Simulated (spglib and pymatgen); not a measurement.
PrEuCuS3 in Pnma

Space group Pnma (No. 62); a = 11.1285 Å, b = 4.0721 Å, c = 11.5027 Å, α = β = γ = 90.00°

| atom | site | symmetry | x | y | z |
|---|---|---|---|---|---|
| Pr | 4c | .m. | 0.4881 | 0.2500 | 0.3166 |
| Eu | 4c | .m. | 0.1825 | 0.7500 | 0.4946 |
| Cu | 4c | .m. | 0.2444 | 0.2500 | 0.7138 |
| S | 4c | .m. | 0.2222 | 0.2500 | 0.3080 |
| S | 4c | .m. | 0.1164 | 0.7500 | 0.0570 |
| S | 4c | .m. | 0.0501 | 0.2500 | 0.6372 |

### Question
List all atoms of the conventional cell.

### Answer
24 atoms, in fractional coordinates:

```json
[
 {"atom": "Pr", "x": "0.0119", "y": "0.7500", "z": "0.8166"},
 {"atom": "Pr", "x": "0.4881", "y": "0.2500", "z": "0.3166"},
 {"atom": "Pr", "x": "0.5119", "y": "0.7500", "z": "0.6834"},
 {"atom": "Pr", "x": "0.9881", "y": "0.2500", "z": "0.1834"},
 {"atom": "Eu", "x": "0.1825", "y": "0.7500", "z": "0.4946"},
 {"atom": "Eu", "x": "0.3175", "y": "0.2500", "z": "0.9946"},
 {"atom": "Eu", "x": "0.6825", "y": "0.7500", "z": "0.0054"},
 {"atom": "Eu", "x": "0.8175", "y": "0.2500", "z": "0.5054"},
 {"atom": "Cu", "x": "0.2444", "y": "0.2500", "z": "0.7138"},
 {"atom": "Cu", "x": "0.2556", "y": "0.7500", "z": "0.2138"},
 {"atom": "Cu", "x": "0.7444", "y": "0.2500", "z": "0.7862"},
 {"atom": "Cu", "x": "0.7556", "y": "0.7500", "z": "0.2862"},
 {"atom": "S", "x": "0.2222", "y": "0.2500", "z": "0.3080"},
 {"atom": "S", "x": "0.2778", "y": "0.7500", "z": "0.8080"},
 {"atom": "S", "x": "0.7222", "y": "0.2500", "z": "0.1920"},
 {"atom": "S", "x": "0.7778", "y": "0.7500", "z": "0.6920"},
 {"atom": "S", "x": "0.1164", "y": "0.7500", "z": "0.0570"},
 {"atom": "S", "x": "0.3836", "y": "0.2500", "z": "0.5570"},
 {"atom": "S", "x": "0.6164", "y": "0.7500", "z": "0.4430"},
 {"atom": "S", "x": "0.8836", "y": "0.2500", "z": "0.9430"},
 {"atom": "S", "x": "0.0501", "y": "0.2500", "z": "0.6372"},
 {"atom": "S", "x": "0.4499", "y": "0.7500", "z": "0.1372"},
 {"atom": "S", "x": "0.5501", "y": "0.2500", "z": "0.8628"},
 {"atom": "S", "x": "0.9499", "y": "0.7500", "z": "0.3628"}
]
```

Coordinates from mp-1191152 of the Materials Project (computed, not measured). (spglib and pymatgen; tolerance 0.01 Å.)
